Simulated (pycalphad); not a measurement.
Source of the numbers: pycalphad with the COST 507 light-alloy database (1999); pressure 1 atm. These are 1990s assessments: newer ones move some temperatures and phases. Amounts are mole fractions of atoms.

**Question.** Give the equilibrium state of Zn-0.99Cu (at.%) at 510 K.

**Answer.** HCP_ZN, fraction 0.985, with 0.80 Cu at.%; HCP_A3, fraction 0.015, with 13.9 Cu at.%.

HCP_A3 is hcp; HCP_ZN is hcp (Zn). In Cu-Zn the hcp model also describes the ε phase near CuZn₄.
